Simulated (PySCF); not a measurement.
Gas-phase reaction: AlCl3 + 4 H + 2 AlH → 3 AlH2Cl

Energies from PySCF, thermal terms from the rigid-rotor harmonic-oscillator model, ideal gas at 1 bar. † marks an energy on the PBE0/def2-TZVP geometry and frequencies; other levels use their own. CCSD(T) freezes the core. 6-31G* has spherical d functions here. Open shells (unrestricted): H (multiplicity 2); the rest are closed-shell singlets. B3LYP is the form with VWN-RPA correlation. AlH2Cl: computed as isolated molecules; such fragments, hydroxides, amides, oligomers or adducts are transient or little studied in the gas. CCSD(T) isn't extrapolated to the basis-set limit; its ΔH°(298 K) is -1084.4 kJ in def2-SVP and -1120.1 kJ in def2-TZVPP. The harmonic model lacks anharmonicity and excited electronic states, which grow with temperature; levels with a mode under 35 cm⁻¹ are left out.

ΔH° and ΔS° at 298 K: B3LYP/6-31G* -1135 kJ, -388 J/K; CCSD(T)/def2-TZVPP† -1120 kJ, -388 J/K; HF/def2-TZVP† -936 kJ, -388 J/K.

Problem. With the heat capacities included, give log10 K (1 bar) at 500, 1000, 1200, 1400, 1600 K from B3LYP/6-31G*, CCSD(T)/def2-TZVPP†, HF/def2-TZVP†.

Solution. 
| T (K) | B3LYP/6-31G* | CCSD(T)/def2-TZVPP† | HF/def2-TZVP† |
|---|---|---|---|
| 500 | 97.9 | 96.4 | 77.2 |
| 1000 | 37.8 | 37.1 | 27.5 |
| 1200 | 27.8 | 27.1 | 19.1 |
| 1400 | 20.6 | 20.0 | 13.2 |
| 1600 | 15.1 | 14.7 | 8.7 |
